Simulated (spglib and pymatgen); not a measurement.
# YNi$_{5}$: a form to analyse

This cell was written in a non-standard basis with a shifted origin.

```
CELL_PARAMETERS angstrom
     -2.42143     4.19405     0.00000
      2.42143     4.19405     0.00000
      4.84287     0.00000    -3.90626
ATOMIC_POSITIONS crystal
  Ni 0.42080 0.89915 0.51261
  Ni 0.75414 0.73248 0.01261
  Ni 0.92080 0.39915 0.51261
  Ni 0.08747 0.06581 0.01261
  Ni 0.42080 0.39915 0.51261
  Y  0.42080 0.39915 0.01261
```

Task: Reduce this cell to its standard setting and name the space group.

Result: Hexagonal, point group 6/mmm, Pearson symbol hP6; the primitive cell holds 6 atoms. Sites, in one of the equivalent choices of origin:

Space group P6/mmm (No. 191); a = b = 4.8429 Å, c = 3.9063 Å, α = β = 90.00°, γ = 120.00°

```json
[
 {"atom": "Y", "site": "1a", "symmetry": "6/mmm", "x": "0.0000", "y": "0.0000", "z": "0.0000"},
 {"atom": "Ni", "site": "3g", "symmetry": "mmm", "x": "0.5000", "y": "0.5000", "z": "0.5000"},
 {"atom": "Ni", "site": "2c", "symmetry": "-6m2", "x": "0.3333", "y": "0.6667", "z": "0.0000"}
]
```

Coordinates from mp-2152 of the Materials Project (computed, not measured). Worked out with spglib and pymatgen to 0.01 Å.
